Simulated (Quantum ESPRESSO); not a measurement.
## Quantum ESPRESSO run on Al (Fm-3m, 1 atom in the cell): self-consistent single point

Method of the run: PBEsol, SSSP 1.1.2 efficiency (PBE) pseudopotentials (plane waves; Quantum ESPRESSO 7.5).

Input:

```fortran
&CONTROL
  calculation = 'scf',
  outdir = './tmp/',
  pseudo_dir = './',
  tprnfor = .true.,
  tstress = .true.,
/
&SYSTEM
  ibrav = 2,
  celldm(1) = 7.6763509771,
  nat = 1,
  ntyp = 1,
  ecutwfc = 35,
  ecutrho = 280,
  occupations = 'smearing',
  smearing = 'gaussian',
  degauss = 0.0073499,
  input_dft = 'pbesol',
/
&ELECTRONS
  conv_thr = 1.0e-11,
  mixing_beta = 0.4,
/
ATOMIC_SPECIES
Al    26.9815  Al.pbe-n-kjpaw_psl.1.0.0.UPF
ATOMIC_POSITIONS {angstrom}
Al    0.0000000000    0.0000000000    0.0000000000
K_POINTS {automatic}
14 14 14  0 0 0
```

Output (repeated stretches shortened):

```
     file Al.pbe-n-kjpaw_psl.1.0.0.UPF: wavefunction(s)  3S 3P renormalized
     G-vector sticks info
     --------------------
     sticks:   dense  smooth     PW     G-vecs:    dense   smooth      PW
     Sum         571     283     97                 8873     3143     645

     bravais-lattice index     =            2
     lattice parameter (alat)  =       7.6764  a.u.
     unit-cell volume          =     113.0849 (a.u.)^3
     number of atoms/cell      =            1
     number of atomic types    =            1
     number of electrons       =         3.00
     number of Kohn-Sham states=            6
     kinetic-energy cutoff     =      35.0000  Ry
     charge density cutoff     =     280.0000  Ry
     scf convergence threshold =      1.0E-11
     mixing beta               =       0.4000
     number of iterations used =            8  plain     mixing
     Exchange-correlation= PBESOL
                           (   1   4  10   8   0   0   0)

     crystal axes: (cart. coord. in units of alat)
               a(1) = (  -0.500000   0.000000   0.500000 )
               a(2) = (   0.000000   0.500000   0.500000 )
               a(3) = (  -0.500000   0.500000   0.000000 )

     reciprocal axes: (cart. coord. in units 2 pi/alat)
               b(1) = ( -1.000000 -1.000000  1.000000 )
               b(2) = (  1.000000  1.000000  1.000000 )
               b(3) = ( -1.000000  1.000000 -1.000000 )

     ./Al.pbe-n-kjpaw_psl.1.0.0.UPF
     Pseudo is Projector augmented-wave + core cor, Zval =  3.0
     Shape of augmentation charge: PSQ
     Using radial grid of 1135 points,  6 beta functions with:
     Q(r) pseudized with 0 coefficients

     atomic species   valence    mass     pseudopotential
     Al                3.00    26.98150     Al( 1.00)

     48 Sym. Ops., with inversion, found

   Cartesian axes

     site n.     atom                  positions (alat units)
         1        Al     tau(   1) = (   0.0000000   0.0000000   0.0000000  )

     number of k points=   104  Gaussian smearing, width (Ry)=  0.0073

     Number of k-points >= 100: set verbosity='high' to print them.

     Dense  grid:     8873 G-vectors     FFT dimensions: (  30,  30,  30)

     Smooth grid:     3143 G-vectors     FFT dimensions: (  24,  24,  24)

     Initial potential from superposition of free atoms

     starting charge       2.9977, renormalised to       3.0000

     Self-consistent Calculation

     iteration #  1     ecut=    35.00 Ry     beta= 0.40
     Davidson diagonalization with overlap
     ethr =  1.00E-02,  avg # of iterations =  6.0

     Threshold (ethr) on eigenvalues was too large:
     Diagonalizing with lowered threshold

     Davidson diagonalization with overlap
     ethr =  1.94E-04,  avg # of iterations =  2.9

     total energy              =     -38.54981844 Ry
     estimated scf accuracy    <       0.00571007 Ry

     iteration #  2     ecut=    35.00 Ry     beta= 0.40
     Davidson diagonalization with overlap
     ethr =  1.90E-04,  avg # of iterations =  1.0

     total energy              =     -38.54921544 Ry
     estimated scf accuracy    <       0.00186930 Ry

     iteration #  3     ecut=    35.00 Ry     beta= 0.40
     Davidson diagonalization with overlap
     ethr =  6.23E-05,  avg # of iterations =  1.5

     total energy              =     -38.54926508 Ry
     estimated scf accuracy    <       0.00000253 Ry

   [... 2 blocks of this kind left out ...]

     iteration #  6     ecut=    35.00 Ry     beta= 0.40
     Davidson diagonalization with overlap
     ethr =  7.15E-12,  avg # of iterations =  2.7

     total energy              =     -38.54926625 Ry
     estimated scf accuracy    <          4.8E-11 Ry

     iteration #  7     ecut=    35.00 Ry     beta= 0.40
     Davidson diagonalization with overlap
     ethr =  1.59E-12,  avg # of iterations =  1.4

     End of self-consistent calculation

     Number of k-points >= 100: set verbosity='high' to print the bands.

     the Fermi energy is     7.6648 ev

!    total energy              =     -38.54926625 Ry
     estimated scf accuracy    <          2.7E-13 Ry
     smearing contrib. (-TS)   =      -0.00019165 Ry
     internal energy E=F+TS    =     -38.54907460 Ry

     The total energy is F=E-TS. E is the sum of the following terms:
     one-electron contribution =       3.12670712 Ry
     hartree contribution      =       0.00566472 Ry
     xc contribution           =      -2.56669588 Ry
     ewald contribution        =      -5.37543929 Ry
     one-center paw contrib.   =     -33.73931127 Ry

     convergence has been achieved in   7 iterations

     Forces acting on atoms (cartesian axes, Ry/au):

     atom    1 type  1   force =     0.00000000    0.00000000    0.00000000

     Total force =     0.000000     Total SCF correction =     0.000000

          total   stress  (Ry/bohr**3)                   (kbar)     P=      -28.23
  -0.00019192   0.00000000  -0.00000000          -28.23        0.00       -0.00
   0.00000000  -0.00019192   0.00000000            0.00      -28.23        0.00
  -0.00000000   0.00000000  -0.00019192           -0.00        0.00      -28.23

   JOB DONE.
```

The run converged in 7 iterations.

The starting cell has typed, rounded lattice constants, without a prior relaxation at this level. Its lattice was rescaled by up to half a per cent.
